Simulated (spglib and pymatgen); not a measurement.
**Y3Tm structure problem**

This cell was written in a non-standard basis with a shifted origin.

```
Y3Tm
1.0
    3.02179    -3.03362     5.82240
   -5.62433    -6.02578     4.26505
    3.84242     0.78520    -6.07073
Tm Y
2 6
Direct
  0.75781   0.39356   0.69908
  0.09114   0.89356   0.86575
  0.25665   0.39356   0.69677
  0.59229   0.89356   0.36459
  0.59229   0.89356   0.86805
  0.08884   0.89356   0.36459
  0.76011   0.39356   0.20023
  0.25665   0.39356   0.20023
```

Q: Determine the space group and list the independent atoms.

A: Hexagonal, point group 6/mmm, Pearson symbol hP8; the primitive cell holds 8 atoms. Sites, in one of the equivalent choices of origin:

Space group P6₃/mmc (No. 194); a = 7.227 Å, b = 7.227 Å, c = 5.822 Å, α = 90.00°, β = 90.00°, γ = 120.00°

```
atom  site  symmetry       x       y       z
----  ----  --------  ------  ------  ------
Y       6h       mm2  0.1678  0.3356  0.2500
Tm      2d      -6m2  0.6667  0.3333  0.2500
```

Structure: Materials Project mp-981249, relaxed with DFT. (spglib and pymatgen; tolerance 0.01 Å.)
